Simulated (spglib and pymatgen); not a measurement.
```
Mg(AuF4)2
1.0
    5.48345     0.00000     0.00000
    0.00000     5.47591     0.00000
   -3.54017     0.00000    10.10728
Mg Au F
2 4 16
Direct
  0.50000   0.50000   0.00000
  0.50000   0.00000   0.50000
  0.13195   0.70699   0.66488
  0.86805   0.29301   0.33512
  0.86805   0.20699   0.83512
  0.13195   0.79301   0.16488
  0.43151   0.59989   0.81113
  0.56849   0.40011   0.18887
  0.56849   0.09989   0.68887
  0.43151   0.90011   0.31113
  0.82699   0.68598   0.02218
  0.17301   0.31402   0.97782
  0.17301   0.18598   0.47782
  0.82699   0.81402   0.52218
  0.33567   0.79460   0.04458
  0.66433   0.20540   0.95542
  0.66433   0.29460   0.45542
  0.33567   0.70540   0.54458
  0.93308   0.79570   0.28191
  0.06692   0.20430   0.71809
  0.06692   0.29570   0.21809
  0.93308   0.70430   0.78191
```

**Question.** Give the reciprocal lattice vectors (with 2π) and the volume of the Brillouin zone.

**Answer.** rows in 1/Å:
```
1.1458  0.0000  0.4013
0.0000  1.1474  0.0000
0.0000  0.0000  0.6216
```

Zone volume 0.8173 Å⁻³.

**Question.** How many irreducible k-points remain of a Γ-centred 5×4×3 mesh, with time reversal?

**Answer.** 24 of 60.

The structure is the DFT-relaxed one (GGA, GGA+U or r2SCAN) of Materials Project entry mp-8708. Worked out with spglib and pymatgen to 0.01 Å.
